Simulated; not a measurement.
ZrSi₂ in Fddd

Space group Fddd, origin choice 1 (No. 70); a = 5.1153 Å, b = 8.6979 Å, c = 8.9832 Å, α = β = γ = 90.00°

| atom | site | symmetry | x | y | z |
|---|---|---|---|---|---|
| Si | 16f | .2. | 0.0000 | 0.3450 | 0.0000 |
| Zr | 8a | 222 | 0.0000 | 0.0000 | 0.0000 |

Decompose the zone-centre vibrations into irreducible representations and say which are IR or Raman active.

Point group mmm, 6 atoms in the primitive cell, 18 modes. Γ = Ag + 3B1g + 2B2g + 3B3g + Au + 3B1u + 2B2u + 3B3u. Acoustic: B1u + B2u + B3u. IR active: 2B1u + B2u + 2B3u. Raman active: Ag + 3B1g + 2B2g + 3B3g. Silent: Au. (Labels as in phonopy's character tables, standard setting.)

Relaxed structure: PBE, not spin-polarised, no dispersion term. This is a model phase: the elements were set into a structure type, and it need not exist. (spglib and pymatgen; tolerance 0.01 Å.)
